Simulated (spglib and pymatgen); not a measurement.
Space group P2₁/c (No. 14); a = 8.1833 Å, b = 6.7974 Å, c = 6.7876 Å, α = γ = 90.00°, β = 99.55°

| atom | site | symmetry | x | y | z |
|---|---|---|---|---|---|
| Er | 4e | 1 | 0.1392 | 0.0530 | 0.2501 |
| Er | 4e | 1 | 0.5751 | 0.1452 | 0.3236 |
| S | 4e | 1 | 0.0757 | 0.7228 | 0.0308 |
| S | 4e | 1 | 0.3191 | 0.3678 | 0.4211 |
| O | 4e | 1 | 0.6164 | 0.4129 | 0.1498 |

**Question.** What layers does a cut along (100) meet, and what is the surface unit cell?

**Answer.** Surface mesh 6.788 Å × 6.797 Å, angle 90.0°, area 46.14 Å². The stacking repeats (up to a lateral shift) every 8.070 Å. Layers (atoms within 0.1 Å grouped), per mesh:

| layer | height (Å) | atoms | gap to next (Å) |
|---|---|---|---|
| 1 | 0.00 | S2 | 0.52 |
| 2 | 0.52 | O2 | 0.33 |
| 3 | 0.85 | Er2 | 1.21 |
| 4 | 2.07 | Er2 | 0.33 |
| 5 | 2.40 | O2 | 0.52 |
| 6 | 2.92 | S2 | 1.45 |
| 7 | 4.37 | Er2 | 0.51 |
| 8 | 4.88 | S2 | 1.22 |
| 9 | 6.11 | S2 | 0.51 |
| 10 | 6.62 | Er2 | 1.45 |

Coordinates from mp-8762 of the Materials Project (computed, not measured). Analysis: spglib and pymatgen, 0.01 Å.
